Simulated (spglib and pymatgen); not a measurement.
Space group I4/mcm (No. 140); a = b = 8.012 Å, c = 13.512 Å, α = β = γ = 90.00°

| atom | site | symmetry | x | y | z |
|---|---|---|---|---|---|
| Ba | 4a | 422 | 0.0000 | 0.0000 | 0.2500 |
| La | 8h | m.2m | 0.3371 | 0.1629 | 0.0000 |
| Fe | 4b | -42m | 0.0000 | 0.5000 | 0.2500 |
| S | 16l | ..m | 0.1480 | 0.3520 | 0.1372 |
| S | 4c | 4/m.. | 0.0000 | 0.0000 | 0.0000 |

Task: Generate every atomic position in the conventional cell.

Result: 36 atoms, in fractional coordinates:

```csv
atom,x,y,z
Ba,0.0000,0.0000,0.2500
Ba,0.0000,0.0000,0.7500
Ba,0.5000,0.5000,0.2500
Ba,0.5000,0.5000,0.7500
La,0.1629,0.3371,0.5000
La,0.1629,0.6629,0.0000
La,0.3371,0.1629,0.0000
La,0.3371,0.8371,0.5000
La,0.6629,0.1629,0.5000
La,0.6629,0.8371,0.0000
La,0.8371,0.3371,0.0000
La,0.8371,0.6629,0.5000
Fe,0.0000,0.5000,0.2500
Fe,0.0000,0.5000,0.7500
Fe,0.5000,0.0000,0.2500
Fe,0.5000,0.0000,0.7500
S,0.1480,0.3520,0.1372
S,0.1480,0.3520,0.8628
S,0.1480,0.6480,0.3628
S,0.1480,0.6480,0.6372
S,0.3520,0.1480,0.3628
S,0.3520,0.1480,0.6372
S,0.3520,0.8520,0.1372
S,0.3520,0.8520,0.8628
S,0.6480,0.1480,0.1372
S,0.6480,0.1480,0.8628
S,0.6480,0.8520,0.3628
S,0.6480,0.8520,0.6372
S,0.8520,0.3520,0.3628
S,0.8520,0.3520,0.6372
S,0.8520,0.6480,0.1372
S,0.8520,0.6480,0.8628
S,0.0000,0.0000,0.0000
S,0.0000,0.0000,0.5000
S,0.5000,0.5000,0.0000
S,0.5000,0.5000,0.5000
```

The structure is the DFT-relaxed one (GGA, GGA+U or r2SCAN) of Materials Project entry mp-16531. By spglib and pymatgen, symprec 0.01 Å.
